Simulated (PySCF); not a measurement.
Delta-SCF ions had no search for a lower state. 

Cartesian coordinates (Å):
```xyz
7

Si    -1.4092    -0.5101     0.6410
Si     0.7981    -0.0241    -0.0408
H     -1.9140    -0.6497    -0.7962
H     -1.7849     0.9667     0.7741
H      1.0870     0.9941    -1.1127
H      1.5445    -1.2269    -0.5473
H      1.6784     0.4501     1.0818
```
Charge -1, spin multiplicity 1.

### Question
What total energy, HOMO and vertical detachment energy (Delta-SCF) does CAM-B3LYP-D3(BJ)/def2-TZVPD (PySCF) give?

### Answer

| Quantity | Value |
|---|---|
| total energy | -15837.51 eV |
| HOMO | -1.66 eV |
| vertical detachment energy (Delta-SCF) | 2.38 eV |
